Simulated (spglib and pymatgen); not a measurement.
# Zn$_{3}$SiNi$_{2}$: one structure

```
Zn3SiNi2
1.0
    0.00000     5.29567     5.29567
    5.29567     0.00000     5.29567
    5.29567     5.29567     0.00000
Zn Si Ni
12 4 8
Direct
  0.81305   0.81305   0.18695
  0.06305   0.06305   0.43695
  0.18695   0.18695   0.81305
  0.43695   0.43695   0.06305
  0.18695   0.81305   0.81305
  0.43695   0.06305   0.06305
  0.81305   0.18695   0.18695
  0.06305   0.43695   0.43695
  0.81305   0.18695   0.81305
  0.06305   0.43695   0.06305
  0.18695   0.81305   0.18695
  0.43695   0.06305   0.43695
  0.12500   0.62500   0.62500
  0.62500   0.62500   0.12500
  0.62500   0.12500   0.62500
  0.62500   0.62500   0.62500
  0.75890   0.41370   0.41370
  0.83630   0.83630   0.49110
  0.41370   0.75890   0.41370
  0.83630   0.83630   0.83630
  0.41370   0.41370   0.41370
  0.83630   0.49110   0.83630
  0.41370   0.41370   0.75890
  0.49110   0.83630   0.83630
```

**Question.** Compute the reciprocal basis b1, b2, b3 (a_i·b_j = 2π δ_ij).

**Answer.** rows in 1/Å:
```
-0.5932   0.5932   0.5932
 0.5932  -0.5932   0.5932
 0.5932   0.5932  -0.5932
```

Zone volume 0.8351 Å⁻³.

**Question.** How many irreducible k-points remain of a Γ-centred 4×4×4 mesh, with time reversal?

**Answer.** 8 of 64.

Coordinates from mp-17260 of the Materials Project (computed, not measured). Analysis: spglib and pymatgen, 0.01 Å.
